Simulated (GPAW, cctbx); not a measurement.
## TaRh3: what bonding does to one electron reflection, worked out

TaRh3, Pm-3m (no. 221), a = 3.8991 Å, b = 3.8991 Å, c = 3.8991 Å, α = 90.00°, β = 90.00°, γ = 90.00°.

```
atom  mult.  x    y    z
 Ta1      1  0    0    0
 Rh1      3  0  1/2  1/2
```

The structure was built from the Cu3Au structure type, with a starting volume within about 10 % of a database entry's, and then relaxed; it need not be the stable form.

A DFT run (GPAW, PBE, 450 eV, 6×6×6 k-points, Fermi–Dirac width 0.1 eV) gives the static X-ray structure factor of 121 as 23.929 e for the conventional cell; superposed free atoms give 23.788 e. **Problem.** Find the Fourier component V of the crystal potential and the two-beam extinction distance at 80 kV in both cases, then the holographic phase shift per nanometre.

### 1. Geometry

The cell volume is Ω = 59.28 Å³ and d(121) = 1.5918 Å, so g = 1/d = 0.6282 Å⁻¹.

### 2. The nuclei

Electrons feel nuclei as well as electrons, so the nuclear charges are summed with the same phases.

Phase sums Σ exp(2πi h·x), turned so that the total is real and positive: Ta +1.000, Rh -1.000. Then F_Z = 73 × (+1.000) + 45 × (-1.000) = 28.00 e. The electron term has the same sign for this reflection.

### 3. Mott–Bethe

Poisson's equation, term by term, gives V = (e/4πε₀)(F_Z − F)/(πΩg²), with e/4πε₀ = 14.3996 V Å.

The prefactor is 14.3996 × 1.5918²/(π × 59.28) = 0.19592 V per electron. Free atoms: (28.00 − 23.788) × 0.19592 = 0.825 V. Crystal: (28.00 − 23.929) × 0.19592 = 0.798 V. F changes by +0.59 % and V by -3.3 %: the same 0.14 e is measured against F_Z − F = 4.2 e in place of F = 23.8 e.

### 4. Extinction distance

In the two-beam case ξ = 1/(λU) with U = 2γm₀eV/h², that is ξ = 150.41 V Å²/(γλV).

At 80 kV, λ = 0.04176 Å and γ = 1.1566. Free atoms: ξ = 3774 Å. Crystal: ξ = 3905 Å. The thickness fringes go as sin²(πt/ξ), so the two patterns slip by a quarter of a period when t|1/ξ₁ − 1/ξ₀| = 1/4, at t ≈ 2819 nm, thicker than usual samples. Thermal motion, absorption and many-beam coupling, left out here, change a real pattern.

### 5. Phase shift

A slab run (normal [001], unrelaxed) gives a mean inner potential of 29.49 V; free atoms give 32.22 V. The phase shift is φ = C_E V₀ t, with C_E = (2π/λE)(E + m₀c²)/(E + 2m₀c²).

C_E = 10.087 × 10⁻³ rad/(V nm). The shift is 0.2974 rad/nm in the crystal and 0.3250 rad/nm for free atoms. A sample 50 nm thick gives φ = 14.87 rad; read with the free-atom value it would seem 45.8 nm thick.

### 6. Answer

V(121) is 0.80 V against 0.83 V, and ξ is 3905 against 3774 Å. The phase shift is 0.297 rad/nm, and free atoms would misjudge a thickness by -8 %. Limits: static atoms, two beams.

Wall times in the study that this comes from, which may hold more runs than are used here (TaRh3), on shared hosts:

| program | run | level | atoms | k-mesh | cutoff | hardware | wall time |
| --- | --- | --- | --- | --- | --- | --- | --- |
| GPAW | relaxation | PBE | 4 | 5×5×5 | 570 eV | 4 MPI ranks of Arm Neoverse N1 | 45 s |
| GPAW | SCF and density | PBE | 4 | 6×6×6 | 450 eV | 4 MPI ranks of Arm Neoverse N1 | 18 s |
| cctbx | structure factors | – | – | – | – | 1 thread of Arm Neoverse N1 | 0.4 s |
| GPAW | slab of the crystal | PBE | – | 5×5×1 | 450 eV | 4 MPI ranks of Arm Neoverse N1 | 2.7 min |

Each time is that of one step. Some steps read the files of earlier runs, which need not all be listed here.

[Outputs are excerpts: Python notices, other lines and further rows are left out; steps that failed or that the build refused (PBEsol, TPSS) are not shown.]

[Logs are printed without paths, hosts, clocks, repeated set-up lines and the standing remarks that a program may print on its own settings, such as how far it seeks lower states.]
